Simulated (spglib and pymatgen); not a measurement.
**Nd(NiSb)$_{2}$: a form to analyse**

Here is the system:

```xyz
10
Lattice="4.4596 0.0000 0.0000 0.0000 4.4596 0.0000 0.0000 0.0000 9.9267" Properties=species:S:1:pos:R:3 pbc="T T T"
Nd     0.0000     2.2298     7.5617
Nd     2.2298     0.0000     2.3649
Ni     0.0000     2.2298     3.7475
Ni     2.2298     0.0000     6.1792
Ni     2.2298     2.2298     0.0000
Ni     0.0000     0.0000     0.0000
Sb     0.0000     2.2298     1.2487
Sb     2.2298     0.0000     8.6780
Sb     2.2298     2.2298     4.9633
Sb     0.0000     0.0000     4.9633
```

**Question.** What is the symmetry of this crystal? Give space group, standard cell and sites.

**Answer.** Tetragonal, point group 4/mmm, Pearson symbol tP10; the primitive cell holds 10 atoms. Sites, in one of the equivalent choices of origin:

Space group P4/nmm, origin choice 1 (No. 129); a = b = 4.460 Å, c = 9.927 Å, α = β = γ = 90.00°

```csv
atom,site,symmetry,x,y,z
Nd,2c,4mm,0.5000,0.0000,0.2382
Ni,2c,4mm,0.0000,0.5000,0.3775
Ni,2a,-4m2,0.0000,0.0000,0.0000
Sb,2c,4mm,0.0000,0.5000,0.1258
Sb,2b,-4m2,0.5000,0.5000,0.5000
```

The structure is the DFT-relaxed one (GGA, GGA+U or r2SCAN) of Materials Project entry mp-976380. Analysis: spglib and pymatgen, 0.01 Å.
